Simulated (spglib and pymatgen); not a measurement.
**CeY(GePt)4 in Pm**

Space group Pm (No. 6); a = 4.344 Å, b = 4.338 Å, c = 10.148 Å, α = 90.00°, β = 90.42°, γ = 90.00°

```json
[
 {"atom": "Ce", "site": "1b", "symmetry": "m", "x": "0.7535", "y": "0.5000", "z": "0.7469"},
 {"atom": "Y", "site": "1a", "symmetry": "m", "x": "0.2525", "y": "0.0000", "z": "0.2463"},
 {"atom": "Ge", "site": "1a", "symmetry": "m", "x": "0.7368", "y": "0.0000", "z": "0.5000"},
 {"atom": "Ge", "site": "1b", "symmetry": "m", "x": "0.2396", "y": "0.5000", "z": "0.4984"},
 {"atom": "Ge", "site": "1b", "symmetry": "m", "x": "0.7664", "y": "0.5000", "z": "0.1353"},
 {"atom": "Ge", "site": "1a", "symmetry": "m", "x": "0.2689", "y": "0.0000", "z": "0.8685"},
 {"atom": "Pt", "site": "1b", "symmetry": "m", "x": "0.7376", "y": "0.5000", "z": "0.3744"},
 {"atom": "Pt", "site": "1a", "symmetry": "m", "x": "0.2389", "y": "0.0000", "z": "0.6269"},
 {"atom": "Pt", "site": "1a", "symmetry": "m", "x": "0.7725", "y": "0.0000", "z": "0.0015"},
 {"atom": "Pt", "site": "1b", "symmetry": "m", "x": "0.2653", "y": "0.5000", "z": "0.0020"}
]
```

**Question.** How many optical modes are there at Γ, of which symmetry, and which show in IR and Raman spectra?

**Answer.** Point group m, 10 atoms in the primitive cell, 30 modes. Γ = 20A' + 10A''. Acoustic: 2A' + A''. IR active: 18A' + 9A''. Raman active: 18A' + 9A''. Silent: none. (Labels as in phonopy's character tables, standard setting.)

Structure: Materials Project mp-1227301, relaxed with DFT. (spglib and pymatgen; tolerance 0.01 Å.)
